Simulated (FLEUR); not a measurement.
A self-consistent single point of Ru (P6_3/mmc, 2 atoms in the cell) with FLEUR.

Level of theory: PBE, all-electron FLAPW (FLEUR), scalar-relativistic valence with spin-orbit coupling in second variation run with FLEUR.

```xyz
2
Lattice="1.3550 -2.3469 0.0000 1.3550 2.3469 0.0000 0.0000 0.0000 4.2800" Properties=species:S:1:pos:R:3 pbc="T T T"
Ru     1.3550     0.7823     1.0700
Ru     1.3550    -0.7823     3.2100
```

Reference input (self-consistent single point, DFT, PBE, all-electron FLAPW (FLEUR), scalar-relativistic valence): Kmax = 4.3 1/bohr; GmaxXC = 17.2 1/bohr; xcFunctional = pbe; jspins = 1; l_soc = F; mode = hist; fermiSmearingEnergy = 0.00499791 Htr; mesh (inpgen div1-3) = 9 9 5; inpgen gamma flag = false; Gmax = 17.2 1/bohr; numbands = 0; maxIterBroyd = 40. This run's input differs from it in these lines:

```diff
@@ -15,2 +15,3 @@
 &kpt div1=9 div2=9 div3=5 /
+&soc 0.0 0.0 /
 &end /
@@ -28,5 +29,5 @@
       <magnetism jspins="1"/>
-      <soc l_soc="F" theta="0.0" phi="0.0" spav="F"/>
+      <soc l_soc="T" theta="0.0" phi="0.0" spav="F"/>
       <expertModes spex="0" secvar="F"/>
-      <geometryOptimization l_f="T" forcealpha="1.0" forcemix="BFGS" epsdisp="0.00001" epsforce="0.00001"/>
+      <geometryOptimization l_f="F" forcealpha="1.0" forcemix="BFGS" epsdisp="0.00001" epsforce="0.00001"/>
       <ldaU l_linMix="F" mixParam="0.05" spinf="1.0"/>
```

Output (repeated stretches shortened):

```
 Iteration:     1   Distance:      19.28417735 me/bohr^3
 Iteration:     2   Distance:      17.16837639 me/bohr^3
 Iteration:     3   Distance:       5.79545687 me/bohr^3
 Iteration:     4   Distance:       4.84270354 me/bohr^3
 Iteration:     5   Distance:       3.15465285 me/bohr^3
   [... 6 lines left out ...]
 Iteration:    12   Distance:       0.00046349 me/bohr^3
 Iteration:    13   Distance:       0.00004323 me/bohr^3
 Iteration:    14   Distance:       0.00001437 me/bohr^3
 Iteration:    15   Distance:       0.00000165 me/bohr^3
 Run finished successfully
 Stop message:
   all done

[file out, last iteration]
             iter=     15
[...]
          total density-effective poten   -1.4814661405E+04
          total charge density-energy d   -2.6772381385E+02
 Updated energy parameters for spin:           1
[...]
 fermi energy and band-weighting factors:
   [... 8 lines left out ...]

[...]
FERMIE:
          first approx. to ef    (T=0)  :   0.612032 htr   (energy of the highest occ. eigenvalue)
          number of occ. states  (T=0)  :       1265
          first approx. to seigv (T=0)  :  -7.582115 htr
          sum of weights of occ. states :  28.004938
          sum of semicore charge        :   0.000000 e
FERHIS:  Fermi-Energy by histogram:
          bandgap                     :   0.000000 htr
   [... lines left out ...]
          charge neutrality (T=0)     :   0.009877    (zero if the highest occ. eigenvalue is "entirely" occupied)
     EF_NEWTON:  Adjust Fermi-Energy by Newton-Method.
 Direct bandgap for spin            1 :    9.4016772176325203E-003  Htr
 ---->    free energy=                     -9063.7294137170 htr
   [... lines left out ...]
 TOTAL FORCE FOR ATOM TYPE=  1  X=  0.000   Y= -2.957   Z=  2.022
                       FX_TOT= 0.000000 FY_TOT= 0.000000 FZ_TOT= 0.000000
No new postions, force convergence required= 0.00001; max force distance= 0.00000
---->    distance of charge densities for spin  1                 it=   15:     0.000002 me/bohr**3
GENERALIZED ANDERSON MIXING: alpha=   0.05000 History-length=14
     ******* it= 15  is completed********
```

The run converged in 15 iterations. 

The starting cell has typed, rounded lattice constants, without a prior relaxation at this level. Values depend on the basis (sphere radii, cutoffs, local orbitals), which need not be converged. The log's line on a gap gives a spacing of levels on this mesh, which the program prints for metals too.

Cost on one core of a shared machine: roughly 30 s.
